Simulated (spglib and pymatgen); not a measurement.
**La$_{3}$TaO$_{7}$ in Cmmm**

Space group Cmmm (No. 65); a = 7.678 Å, b = 11.109 Å, c = 3.956 Å, α = 90.00°, β = 90.00°, γ = 90.00°

```json
[
 {"atom": "La", "site": "2a", "symmetry": "mmm", "x": "0.0000", "y": "0.0000", "z": "0.0000"},
 {"atom": "La", "site": "4f", "symmetry": "..2/m", "x": "0.2500", "y": "0.2500", "z": "0.5000"},
 {"atom": "Ta", "site": "2b", "symmetry": "mmm", "x": "0.0000", "y": "0.5000", "z": "0.0000"},
 {"atom": "O", "site": "2c", "symmetry": "mmm", "x": "0.0000", "y": "0.5000", "z": "0.5000"},
 {"atom": "O", "site": "8p", "symmetry": "..m", "x": "0.3088", "y": "0.1233", "z": "0.0000"},
 {"atom": "O", "site": "4j", "symmetry": "m2m", "x": "0.5000", "y": "0.3699", "z": "0.5000"}
]
```

**Question.** Decompose the zone-centre vibrations into irreducible representations and say which are IR or Raman active.

**Answer.** Point group mmm, 11 atoms in the primitive cell, 33 modes. Γ = 3Ag + 3B1g + B2g + 2B3g + 2Au + 6B1u + 8B2u + 8B3u. Acoustic: B1u + B2u + B3u. IR active: 5B1u + 7B2u + 7B3u. Raman active: 3Ag + 3B1g + B2g + 2B3g. Silent: 2Au. (Labels as in phonopy's character tables, standard setting.)

Structure: Materials Project mp-1102291, relaxed with DFT. By spglib and pymatgen, symprec 0.01 Å.
